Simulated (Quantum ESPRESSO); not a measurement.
Field gradients of K(BH)$_{6}$ from a PBE PAW density (pw.x of a modified build of Quantum ESPRESSO, JTH datasets) with the all-electron reconstruction of Petrilli and co-workers, 30 Ha, k-mesh 4×4×4 through Γ:

```xyz
26
Lattice="0.0000 5.2688 5.2688 5.2688 0.0000 5.2688 5.2688 5.2688 0.0000" Properties=species:S:1:pos:R:3 pbc="T T T"
K      2.6344     2.6344     2.6344
K      7.9032     7.9032     7.9032
B      4.3854     1.4395     5.2688
B      6.1522     9.0981     5.2688
B      4.3854     9.0981     5.2688
B      6.1522     1.4395     5.2688
B      5.2688     4.3854     1.4395
B      5.2688     6.1522     9.0981
B      5.2688     4.3854     9.0981
B      5.2688     6.1522     1.4395
B      1.4395     5.2688     4.3854
B      9.0981     5.2688     6.1522
B      9.0981     5.2688     4.3854
B      1.4395     5.2688     6.1522
H      6.7607     2.4705     5.2688
H      3.7769     8.0671     5.2688
H      6.7607     8.0671     5.2688
H      3.7769     2.4705     5.2688
H      5.2688     6.7607     2.4705
H      5.2688     3.7769     8.0671
H      5.2688     6.7607     8.0671
H      5.2688     3.7769     2.4705
H      2.4705     5.2688     6.7607
H      8.0671     5.2688     3.7769
H      8.0671     5.2688     6.7607
H      2.4705     5.2688     3.7769
```
The geometry is a computed Materials Project entry, not a measured one. It is K(BH)6 in Fm-3; whether this form has been observed was not checked. Stability against distortions was not tested.

Vzz is the sum of three terms, each taken along its main axis: the smooth valence density, the ions (nucleus and frozen core) with the augmentation charges of all other spheres, and the all-electron minus smooth density in the atom's own sphere. The split hangs on the datasets.  Cores are frozen. Against all-electron runs on small test molecules, this scheme's |Vzz| missed by +19 % on B, −3 to +1 % on H.

```
site                                 smooth valence density  ions and other spheres  own sphere  Vzz (a.u.)
-----------------------------------  ----------------------  ----------------------  ----------  ----------
B (atoms 3, 4, 5, 6, 7, 8, …)                        -0.244                   0.196         [?]         [?]
H (atoms 15, 16, 17, 18, 19, 20, …)                  -0.440                   0.639         [?]         [?]
```

Fill in the missing entries.


- B (atoms 3, 4, 5, 6, 7, 8, …), own sphere: -0.050
- B (atoms 3, 4, 5, 6, 7, 8, …), Vzz (a.u.): -0.099
- H (atoms 15, 16, 17, 18, 19, 20, …), own sphere: -0.001
- H (atoms 15, 16, 17, 18, 19, 20, …), Vzz (a.u.): 0.199
